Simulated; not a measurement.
Consider the energy of the reaction as written. Reaction: 4 S (Fddd) + 2 Sn (white tin) → cell A. Negative: the products are lower in energy.

Cell A: a sheet of composition Sn2S4, 6 atoms, square cell of 6.64 Å (44.1 Å²), symmetry P-42₁m within 0.02 Å, 1.4 Å thick under 17 Å of vacuum, in-plane vectors relaxed; planes from bottom to top: S2 | Sn2 | S2; a model cell; spin state with PBE: run without spin, k-point mesh 6×6×1.
```
CELL_PARAMETERS angstrom
      6.63870     0.00000     0.00000
      0.00000     6.63870     0.00000
      0.00000     0.00000    18.48000
ATOMIC_POSITIONS crystal
  Sn 0.00000 0.00000 0.50000
  Sn 0.50000 0.50000 0.50000
  S  0.11282 0.61282 0.53679
  S  0.88718 0.38718 0.53679
  S  0.38718 0.11282 0.46321
  S  0.61282 0.88718 0.46321
```

Reference: S (Fddd), 32 atoms in the cell, k-point mesh 4×4×4 on the run's own vectors. Conventional cell: a = 10.321 Å, b = 12.692 Å, c = 24.375 Å, α = β = γ = 90.00°.

Reference: Sn (white tin, I4₁/amd), 2 atoms in the cell, k-point mesh 22×22×22 on the run's own vectors. Conventional cell: a = b = 5.863 Å, c = 3.168 Å, α = β = γ = 90.00°.

Plane-wave PAW calculations with the program, its default PAW set, cutoff 420 eV, 500 eV for r2SCAN. The structures are at rest with PBE+D3(BJ); other levels are single points on them. Neutral cells; Fermi-Dirac smearing of at most 0.10 eV in the solids, energies taken to zero width. The lattices are those relaxed with PBE+D3(BJ), so at other levels the solids can be strained, which adds to the spread. Larger cells are relaxed from a start prepared with the learned potential CHGNet, on a coarser mesh till forces fall under 0.03 eV/Å, which some starts already meet. A dispersion term (D3(BJ), or D4 for r2SCAN) was computed beside these levels and is taken off wherever the name lacks it. Static lattices, no vibrational contributions. Cells are local rest points, mostly with their start's symmetry. The runs are scalar-relativistic, without spin-orbit coupling. Cell A has symmetry P-42₁m within 0.02 Å and got no random move, so less symmetric positions, which may lie lower, weren't tried.

Levels: PBE, PBE+D3(BJ), LDA, PBEsol, r2SCAN, r2SCAN+D4.

Task: At which levels does the right-hand side lie lower?

Result: too close to call: PBE (0.05); uphill: PBE+D3(BJ) (0.94), LDA (0.93), PBEsol (0.63), r2SCAN (0.53), r2SCAN+D4 (0.93) (values in eV; within 0.05 eV of zero counts as too close to call). The levels shown span 0.89 eV, from PBE (0.05) to PBE+D3(BJ) (0.94).
